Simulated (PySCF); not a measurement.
Gas-phase reaction: 2 GaBr + 6 F = 2 GaF3 + Br2

Energies from PySCF, thermal terms from the rigid-rotor harmonic-oscillator model, ideal gas at 1 bar. † marks an energy on the PBE0/def2-TZVP geometry and frequencies; other levels use their own. MP2 and CCSD(T) freeze the core. 6-31G* has spherical d functions here. Open shells (unrestricted): F (multiplicity 2, electronic degeneracy 6); the rest are closed-shell singlets. Spin-orbit splitting is ignored; it lowers the true energy and changes the entropy of F. Br, Ga: all electrons, no relativistic terms. MP2 isn't extrapolated to the basis-set limit; its ΔH°(298 K) is -2215.1 kJ in def2-SVP and -2325.9 kJ in def2-TZVPP. CCSD(T) isn't extrapolated to the basis-set limit; its ΔH°(298 K) is -2030.2 kJ in def2-SVP and -2135.3 kJ in def2-TZVPP. The harmonic model lacks anharmonicity and excited electronic states, which grow with temperature; levels with a mode under 35 cm⁻¹ are left out.

ΔH° and ΔS° at 298 K: BLYP/def2-TZVP† -2134 kJ, -636 J/K; CCSD(T)/def2-TZVPP† -2135 kJ, -636 J/K; HF/6-31G* -1315 kJ, -644 J/K; HF/def2-TZVP† -1371 kJ, -636 J/K; M06-2X/def2-TZVP† -2188 kJ, -636 J/K; MP2/def2-SVP† -2215 kJ, -636 J/K.

Q: With the heat capacities included, give log10 K (1 bar) at 500, 800, 1000, 1600, 2500 K from BLYP/def2-TZVP†, CCSD(T)/def2-TZVPP†, HF/6-31G*, HF/def2-TZVP†, M06-2X/def2-TZVP†, MP2/def2-SVP†.

A: 
```json
[
 {"T (K)": "500", "BLYP/def2-TZVP†": "189.6", "CCSD(T)/def2-TZVPP†": "189.7", "HF/6-31G*": "103.6", "HF/def2-TZVP†": "109.9", "M06-2X/def2-TZVP†": "195.2", "MP2/def2-SVP†": "198.0"},
 {"T (K)": "800", "BLYP/def2-TZVP†": "105.8", "CCSD(T)/def2-TZVPP†": "105.9", "HF/6-31G*": "51.9", "HF/def2-TZVP†": "56.0", "M06-2X/def2-TZVP†": "109.3", "MP2/def2-SVP†": "111.1"},
 {"T (K)": "1000", "BLYP/def2-TZVP†": "77.8", "CCSD(T)/def2-TZVPP†": "77.9", "HF/6-31G*": "34.6", "HF/def2-TZVP†": "38.0", "M06-2X/def2-TZVP†": "80.7", "MP2/def2-SVP†": "82.1"},
 {"T (K)": "1600", "BLYP/def2-TZVP†": "35.9", "CCSD(T)/def2-TZVPP†": "36.0", "HF/6-31G*": "8.7", "HF/def2-TZVP†": "11.0", "M06-2X/def2-TZVP†": "37.7", "MP2/def2-SVP†": "38.6"},
 {"T (K)": "2500", "BLYP/def2-TZVP†": "10.8", "CCSD(T)/def2-TZVPP†": "10.8", "HF/6-31G*": "-6.8", "HF/def2-TZVP†": "-5.1", "M06-2X/def2-TZVP†": "11.9", "MP2/def2-SVP†": "12.5"}
]
```
